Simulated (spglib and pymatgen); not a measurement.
Space group Pca2₁ (No. 29); a = 4.8637 Å, b = 4.6460 Å, c = 4.7387 Å, α = β = γ = 90.00°

```tsv
atom	site	symmetry	x	y	z
Mg	4a	1	0.0296	0.2639	0.2484
H	4a	1	0.2428	0.5540	0.0288
H	4a	1	0.3798	0.0936	0.3611
```

### Question
List the strongest reflections for Cu Kα radiation (λ = 1.54184 Å).

### Answer
Simulated powder pattern, Cu Kα, λ = 1.54184 Å (kinematic, ideal powder, no thermal factors, no anomalous dispersion; the 30 strongest lines at most, above 1 %, up to 2θ = 90°):

```csv
2θ (°),I/Imax (%),hkl
19.10,1.0,(010)
26.53,3.4,(110)
32.67,100,(111)
36.96,15,(200)
37.98,16,(002)
38.76,14,(020)
41.75,2.9,(201)
46.93,1.6,(112)
47.43,1.5,(121)
54.04,12,(202)
54.64,11,(220)
55.39,12,(022)
58.28,2.7,(221)
60.48,2.7,(310)
63.91,11,(311)
65.27,13,(113)
66.35,12,(131)
68.47,9.1,(222)
73.68,2.4,(312)
81.20,1.7,(004)
81.77,1.5,(401)
83.17,1.3,(040)
89.07,3.7,(313)
```

Coordinates from mp-569051 of the Materials Project (computed, not measured). Worked out with spglib and pymatgen to 0.01 Å.
